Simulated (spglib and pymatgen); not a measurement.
Space group C2/m (No. 12); a = 19.5170 Å, b = 3.5034 Å, c = 12.0933 Å, α = 90.00°, β = 122.40°, γ = 90.00°

```json
[
 {"atom": "Cr", "site": "2b", "symmetry": "2/m", "x": "0.0000", "y": "0.5000", "z": "0.0000"},
 {"atom": "Cr", "site": "2d", "symmetry": "2/m", "x": "0.0000", "y": "0.5000", "z": "0.5000"},
 {"atom": "Cr", "site": "4i", "symmetry": "m", "x": "0.1644", "y": "0.0000", "z": "0.3888"},
 {"atom": "Cr", "site": "4i", "symmetry": "m", "x": "0.0179", "y": "0.0000", "z": "0.7732"},
 {"atom": "Tl", "site": "4i", "symmetry": "m", "x": "0.2624", "y": "0.0000", "z": "0.1782"},
 {"atom": "S", "site": "4i", "symmetry": "m", "x": "0.0745", "y": "0.0000", "z": "0.1520"},
 {"atom": "S", "site": "4i", "symmetry": "m", "x": "0.4084", "y": "0.0000", "z": "0.0801"},
 {"atom": "S", "site": "4i", "symmetry": "m", "x": "0.0755", "y": "0.5000", "z": "0.3924"},
 {"atom": "S", "site": "4i", "symmetry": "m", "x": "0.2560", "y": "0.0000", "z": "0.6185"},
 {"atom": "S", "site": "4i", "symmetry": "m", "x": "0.0813", "y": "0.0000", "z": "0.6521"}
]
```

Question: Decompose the zone-centre vibrations into irreducible representations and say which are IR or Raman active.

Answer: Point group 2/m, 18 atoms in the primitive cell, 54 modes. Γ = 16Ag + 8Bg + 10Au + 20Bu. Acoustic: Au + 2Bu. IR active: 9Au + 18Bu. Raman active: 16Ag + 8Bg. Silent: none. (Labels as in phonopy's character tables, standard setting.)

The structure is the DFT-relaxed one (GGA, GGA+U or r2SCAN) of Materials Project entry mp-542443. Worked out with spglib and pymatgen to 0.01 Å.
